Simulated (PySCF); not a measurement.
A structure optimised at B3LYP-D3(BJ)/def2-SVP, used in a PySCF frequency run:

```
Sn
H 1 1.7194
N 1 2.0676 2 105.71
H 3 1.0209 1 113.39 2 54.33
H 3 1.0211 4 106.88 1 -125.33
N 1 2.0682 2 105.76 3 124.88
H 6 1.0210 1 113.34 2 -57.04
H 6 1.0212 7 106.82 1 125.25
C 1 2.1555 2 115.76 3 -117.64
H 9 1.0989 1 109.57 2 -79.44
H 9 1.0990 10 109.50 1 -120.39
H 9 1.0998 10 109.31 11 -119.16
```
Charge 0, spin multiplicity 1.

Problem. Write its SMILES and formula.

Solution. [CH3][SnH]([NH2])[NH2], CH8N2Sn

Problem. What are its rotational constants (standard atomic weights)?

Solution. 4.2064, 3.9645, 2.5448 GHz
